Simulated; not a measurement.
**Unnamed-code run on Al2Pt (Fm-3m, 3 atoms in the cell): self-consistent single point**

Method of the run: PBEsol, PAW files made with PBE (plane waves; the unnamed code).

The input file:

Input for the unnamed code:
```yaml
crystal:
  lattice:
    - [0.000000, 2.949170, 2.949170]
    - [2.949170, 0.000000, 2.949170]
    - [2.949170, 2.949170, 0.000000]
  atoms:
    - { symbol: Al, position: [0.250000, 0.250000, 0.250000] }
    - { symbol: Al, position: [0.750000, 0.750000, 0.750000] }
    - { symbol: Pt, position: [0.000000, 0.000000, 0.000000] }
kpoints:
  mp_grid:
    grid: [8, 8, 8]
hamiltonian:
  xc: pbesol
  pseudopotentials:
    paw: { folder: ./paw }
    kind: paw
scf:
  occupations:
    method: cold
    width: 0.136
output:
  forces: true
  eigenvalues: true
  stress: true
```

The program printed (abridged):

```
WARN basis.ecutwfc = 420 eV, the default
WARN dft: RAYON_NUM_THREADS=1 ignored (pool sized by the plan → 1); use --threads N
Pseudopotentials: kind: paw
Pseudopotential: Al, paw, valence charge 3
Pseudopotential: Pt, paw, valence charge 18
Crystal: 3 atoms, lattice volume = 51.301 Å³
Basis set: ecut = 420 eV, 965 PW (Γ), exchange–correlation on 60×60×60 points (8 copies of the dense FFT grid, shifted against one another)
Bands: 16, of which v1, the nominal top of the filled ones, is band 12 counted from 1 (11 counted from 0)
Symmetry: 48 space group operations
Space group: Fm-3m (ITA 225), of the structure as read, at distance tolerance 3.7e-5 Å
k-points: 29 of 512
PAW frozen core: Al, regenerated for the run's functional, and the local potential with it
PAW frozen core: Pt, regenerated for the run's functional, and the local potential with it
Initial density: superposition of atomic densities (chi_scale 0.1, normalization cell, long waves kept (reshape's long-wave potential 0.00 eV rms))
Initial wavefunctions: pseudopotential atomic-orbital guess
Eigensolver: davidson
Functional: x = pbesol(κ = 0.804, μ = 0.12345679012345678), c = pbesol(β = 0.046)
SCF iter   1: F=—  HF=-13438.286798 eV  |F-HF|=—  |Δ(HF+E_count)|=         —  Δρ=9.42e-2  dr2=5.52e0  ethr=3.10e-3  ⟨swp⟩=5.1  Hψ=2272  notcnv=0
all-band conjugate gradients solve this SCF's bands
preconditioner: auto → Kerker (q_TF=auto, 2.404 Å⁻¹)
SCF iter   2: F=—  HF=-13437.077551 eV  |F-HF|=—  |Δ(HF+E_count)|=    1.21e0  S|Δr|=    0.00e0  Δρ=2.32e-2  dr2=1.58e-1  ethr=3.10e-3  ⟨swp⟩=2.1  Hψ=1123  notcnv=0  defer=10
SCF iter   3: F=—  HF=-13437.078446 eV  |F-HF|=—  |Δ(HF+E_count)|=   8.95e-4  S|Δr|=    0.00e0  Δρ=1.36e-2  dr2=6.92e-2  ethr=6.59e-4  ⟨swp⟩=1.0  Hψ=687  notcnv=0  defer=10
SCF iter   4: F=—  HF=-13437.069229 eV  |F-HF|=—  |Δ(HF+E_count)|=   9.22e-3  S|Δr|=    0.00e0  Δρ=5.53e-3  dr2=1.13e-2  ethr=2.88e-4  ⟨swp⟩=1.0  Hψ=452  notcnv=0  defer=10
SCF iter   5: F=—  HF=-13437.067754 eV  |F-HF|=—  |Δ(HF+E_count)|=   1.47e-3  S|Δr|=    0.00e0  Δρ=1.09e-3  dr2=5.28e-4  ethr=4.73e-5  ⟨swp⟩=1.0  Hψ=452  notcnv=0  defer=10
SCF iter   6: F=—  HF=-13437.067777 eV  |F-HF|=—  |Δ(HF+E_count)|=   2.33e-5  S|Δr|=    0.00e0  Δρ=1.54e-4  dr2=2.29e-5  ethr=2.20e-6  ⟨swp⟩=1.2  Hψ=515  notcnv=0  defer=10
SCF iter   7: F=—  HF=-13437.067792 eV  |F-HF|=—  |Δ(HF+E_count)|=   1.47e-5  S|Δr|=    0.00e0  Δρ=2.04e-5  dr2=2.57e-7  ethr=9.55e-8  ⟨swp⟩=2.5  Hψ=682  notcnv=0  defer=10
SCF iter   8: F=-13437.067792 eV  HF=-13437.067792 eV  |F-HF|=4.12e-9  |Δ(HF+E_count)|=   5.12e-8  S|Δr|=    0.00e0  Δρ=3.73e-6  dr2=9.13e-9  ethr=4.17e-10  ⟨swp⟩=6.1  Hψ=2070  notcnv=0
SCF 1 converged in 8 iterations: F = -13437.067792 eV  dr2 = 9.13e-9
SCF converged after 8 iterations
Stability not checked (fill_not_monotonic)
Free energy (F): -13437.067792 eV
Harris-Foulkes:  -13437.067792 eV  (|F-HF|=4.12e-9)
Internal energy: -13437.068889 eV  (E = F + TS)
E sigma→0 (E₀):  -13437.068158 eV
Entropy (-TS):   0.001098 eV (0.366 meV/atom)
Fermi energy:    11.318306 eV
--- Per-component energies (eV) ---
  E_band       = -312.638159
  E_kinetic    = 644.782064
  E_local      = -2659.858658  (includes V_loc(G=0)·N_el)
  E_nonlocal   = 226.068229
  E_hartree    = 1068.698788
  E_xc         = -307.651839
  E_vxc        = -332.054002  (∫ρ·V_xc dr)
  E_paw        = -10260.040628  (= ΣΔE_a)
  E_vpaw       = -328.970511  (= ΣTr[D̂ρ^β])
  E_aug_tail   = 0.001139  (compensation charges beyond the density's cutoff)
  E_ewald      = -2149.393294
  E_core_change = 0.325309  (= ΣΔE_core)
  E_smearing   = 0.001098  (= −TS)
  E_closure    = 0.000000  (closes the sum)
  Σ components = -13437.067792   (vs F -13437.067792, Δ=0.00e0)
--- Forces (eV/Å), atoms counted from 1 ---
  atom   1  Al     0.00000000    -0.00000000    -0.00000000
   [... zero for the other atoms too ...]
  max |Σ_I F_I| component: 1.85e-17 eV/Å
--- Stress (GPa, compression-positive) ---
       -0.195797       0.000000       0.000000
       -0.000000      -0.195797       0.000000
        0.000000      -0.000000      -0.195797
  P = ⅓ Tr σ = -0.1958 GPa (-1.958 kbar)
  The stress holds the Pulay correction. Without it, at fixed plane waves, as pw.x and ABINIT print it: P = -0.2316 GPa
--- Band table (eV; the first three rows and the last of 29) ---
  k-point 0: bands = ["-87.6224", "-41.7462", "-41.7462", "-41.7462", "1.0878", "6.2707", "6.2707", "6.2707", "7.6327", "7.6327", "14.3899", "15.1558", "15.1558", "15.1558", "16.8159", "16.8159"]
  k-point 1: bands = ["-87.6224", "-41.7466", "-41.7463", "-41.7463", "1.3035", "6.1468", "6.3411", "6.3411", "7.6098", "7.6098", "13.0011", "14.6195", "14.6195", "14.7108", "17.2786", "17.3324"]
  k-point 2: bands = ["-87.6224", "-41.7475", "-41.7464", "-41.7464", "1.9246", "5.8536", "6.4885", "6.4885", "7.6148", "7.6148", "10.4613", "13.6386", "13.6386", "15.1388", "16.7973", "16.8558"]
  k-point 28: bands = ["-87.6224", "-41.7480", "-41.7480", "-41.7472", "5.3241", "5.3241", "5.9251", "6.2215", "7.5471", "8.0747", "8.5638", "8.5638", "10.4666", "16.5931", "16.5931", "17.4808"]
```

The run converged in 8 iterations.

The starting cell comes from a database of computed structures (which also holds hypothetical and non-ambient phases and stackings), without a prior relaxation at this level. Spin-orbit coupling is off. Spin polarisation is off. The unnamed code's pressure includes its estimate of the finite-basis (Pulay) stress.
